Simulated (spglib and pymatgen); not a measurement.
## HoGa₃Os structure problem

```yaml
crystal:
  lattice:
    - [6.36698, 0.00000, 0.00000]
    - [0.00000, 6.36698, 0.00000]
    - [0.00000, 0.00000, 6.36698]
  atoms:
    - { symbol: Ho, position: [0.50000, 0.00000, 0.00000] }
    - { symbol: Ho, position: [0.00000, 0.50000, 0.00000] }
    - { symbol: Ho, position: [0.00000, 0.00000, 0.50000] }
    - { symbol: Ga, position: [0.29047, 0.29047, 0.29047] }
    - { symbol: Ga, position: [0.70953, 0.70953, 0.70953] }
    - { symbol: Ga, position: [0.70953, 0.29047, 0.29047] }
    - { symbol: Ga, position: [0.29047, 0.70953, 0.70953] }
    - { symbol: Ga, position: [0.70953, 0.70953, 0.29047] }
    - { symbol: Ga, position: [0.29047, 0.29047, 0.70953] }
    - { symbol: Ga, position: [0.29047, 0.70953, 0.29047] }
    - { symbol: Ga, position: [0.70953, 0.29047, 0.70953] }
    - { symbol: Ga, position: [0.00000, 0.00000, 0.00000] }
    - { symbol: Os, position: [0.00000, 0.50000, 0.50000] }
    - { symbol: Os, position: [0.50000, 0.00000, 0.50000] }
    - { symbol: Os, position: [0.50000, 0.50000, 0.00000] }
```

Question: Give the reciprocal lattice vectors (with 2π) and the volume of the Brillouin zone.

Answer: rows in 1/Å:
```
0.9868  0.0000  0.0000
0.0000  0.9868  0.0000
0.0000  0.0000  0.9868
```

Zone volume 0.9610 Å⁻³.

Question: How many irreducible k-points remain of a Γ-centred 8×8×8 mesh, with time reversal?

Answer: 35 of 512.

Question: Which high-symmetry points and path would a band plot use?

Answer: This is not unique; one that fits is the path of Hinuma et al. (seekpath, lattice type cP2): Γ–X, X–M, M–Γ, Γ–R, R–X, R–M.

```
point      k1      k2      k3
-----  ------  ------  ------
Γ      0.0000  0.0000  0.0000
X      0.0000  0.5000  0.0000
M      0.5000  0.5000  0.0000
R      0.5000  0.5000  0.5000
```

Structure: Materials Project mp-1212057, relaxed with DFT. Worked out with spglib and pymatgen to 0.01 Å.
